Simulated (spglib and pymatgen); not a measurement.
# Ba2Cd in I4/mmm

Space group I4/mmm (No. 139); a = b = 4.2882 Å, c = 15.4628 Å, α = β = γ = 90.00°

```csv
atom,site,symmetry,x,y,z
Ba,4e,4mm,0.0000,0.0000,0.3695
Cd,2a,4/mmm,0.0000,0.0000,0.0000
```

All Ba atoms are moved by 0.15 Å along [110], the rest is kept.

What space group results, and how do the sites split?

Orthorhombic, point group mm2 (order 4, from 16), Pearson symbol oF12. (No energy is implied.) Sites in one of the equivalent settings:

Space group Fmm2 (No. 42); a = 6.0644 Å, b = 15.4628 Å, c = 6.0644 Å, α = 90.00°, β = 90.00°, γ = 90.00°

| atom | site | symmetry | x | y | z |
|---|---|---|---|---|---|
| Ba | 8c | m.. | 0.0000 | 0.3695 | 0.0247 |
| Cd | 4a | mm2 | 0.0000 | 0.0000 | 0.0000 |

The structure is the DFT-relaxed one (GGA, GGA+U or r2SCAN) of Materials Project entry mp-8093. By spglib and pymatgen, symprec 0.01 Å.
